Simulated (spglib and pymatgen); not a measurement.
**Cs(NbS2)2 in Pnnm**

Space group Pnnm (No. 58); a = 5.8386 Å, b = 17.4754 Å, c = 3.4692 Å, α = 90.00°, β = 90.00°, γ = 90.00°

| atom | site | symmetry | x | y | z |
|---|---|---|---|---|---|
| Cs | 2c | ..2/m | 0.0000 | 0.5000 | 0.0000 |
| Nb | 4g | ..m | 0.0002 | 0.2501 | 0.0000 |
| S | 4g | ..m | 0.3343 | 0.1620 | 0.0000 |
| S | 4g | ..m | 0.3368 | 0.3381 | 0.0000 |

The cell is strained by -2 % along [110]; perpendicular directions and fractional coordinates are kept.

Problem. What space group results, and how do the sites split?

Solution. Monoclinic, point group 2/m (order 4, from 8), Pearson symbol mP14. Sites in one of the equivalent settings:

Space group P2/m (No. 10); a = 5.8269 Å, b = 3.4692 Å, c = 17.1613 Å, α = γ = 90.00°, β = 90.70°

| atom | site | symmetry | x | y | z |
|---|---|---|---|---|---|
| Cs | 1c | 2/m | 0.0000 | 0.0000 | 0.5000 |
| Cs | 1e | 2/m | 0.5000 | 0.5000 | 0.0000 |
| Nb | 2m | m | 0.0002 | 0.0000 | 0.2501 |
| Nb | 2n | m | 0.5002 | 0.5000 | 0.2499 |
| S | 2n | m | 0.1657 | 0.5000 | 0.6620 |
| S | 2m | m | 0.3343 | 0.0000 | 0.1620 |
| S | 2m | m | 0.3368 | 0.0000 | 0.3381 |
| S | 2n | m | 0.8368 | 0.5000 | 0.1619 |

The structure is the DFT-relaxed one (GGA, GGA+U or r2SCAN) of Materials Project entry mp-1229211. Analysis: spglib and pymatgen, 0.01 Å.
